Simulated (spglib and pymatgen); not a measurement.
CsGdHgSe3: one structure

```yaml
crystal:
  lattice:
    - [2.17176, -8.17295, 0.00000]
    - [2.17176, 8.17295, 0.00000]
    - [0.00000, 0.00000, 11.25251]
  atoms:
    - { symbol: Cs, position: [0.74382, 0.25618, 0.25000] }
    - { symbol: Cs, position: [0.25618, 0.74382, 0.75000] }
    - { symbol: Gd, position: [0.00000, 0.00000, 0.50000] }
    - { symbol: Gd, position: [0.00000, 0.00000, 0.00000] }
    - { symbol: Hg, position: [0.54551, 0.45449, 0.75000] }
    - { symbol: Hg, position: [0.45449, 0.54551, 0.25000] }
    - { symbol: Se, position: [0.06027, 0.93973, 0.25000] }
    - { symbol: Se, position: [0.93973, 0.06027, 0.75000] }
    - { symbol: Se, position: [0.61929, 0.38071, 0.54229] }
    - { symbol: Se, position: [0.38071, 0.61929, 0.45771] }
    - { symbol: Se, position: [0.38071, 0.61929, 0.04229] }
    - { symbol: Se, position: [0.61929, 0.38071, 0.95771] }
```

Give it as an XYZ file.


```xyz
12
Lattice="2.1718 -8.1730 0.0000 2.1718 8.1730 0.0000 0.0000 0.0000 11.2525" Properties=species:S:1:pos:R:3 pbc="T T T"
Cs     2.1718    -3.9855     2.8131
Cs     2.1718     3.9855     8.4394
Gd     0.0000     0.0000     5.6263
Gd     0.0000     0.0000     0.0000
Hg     2.1718    -0.7439     8.4394
Hg     2.1718     0.7439     2.8131
Se     2.1718     7.1878     2.8131
Se     2.1718    -7.1878     8.4394
Se     2.1718    -1.9499     6.1021
Se     2.1718     1.9499     5.1504
Se     2.1718     1.9499     0.4759
Se     2.1718    -1.9499    10.7766
```

Structure: Materials Project mp-22291, relaxed with DFT. Analysis: spglib and pymatgen, 0.01 Å.
